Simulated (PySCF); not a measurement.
B3LYP has the VWN-RPA correlation part, as in Gaussian. 

```xyz
9

N      1.5227    -0.2229    -0.8183
C      0.8141     0.5266    -0.0907
C     -0.5318     0.1942     0.5090
O     -1.0409    -1.0628     0.1105
H      1.0587    -1.1281    -0.9423
H      1.1900     1.5253     0.1502
H     -0.4317     0.1604     1.5978
H     -1.2325     1.0092     0.2845
H     -1.3487    -1.0018    -0.8007
```

Charge 0, multiplicity 1.

Problem. Give the Mulliken and meta-Löwdin atomic charges from B3LYP-D3(BJ)/def2-TZVP (PySCF).

Solution. 
| atom | Mulliken (e) | meta-Löwdin (e) |
|---|---|---|
| N1 | -0.29 | -0.39 |
| C2 | -0.08 | 0.04 |
| C3 | 0.02 | -0.02 |
| O4 | -0.46 | -0.53 |
| H5 | 0.19 | 0.21 |
| H6 | 0.10 | 0.11 |
| H7 | 0.11 | 0.13 |
| H8 | 0.10 | 0.11 |
| H9 | 0.31 | 0.34 |
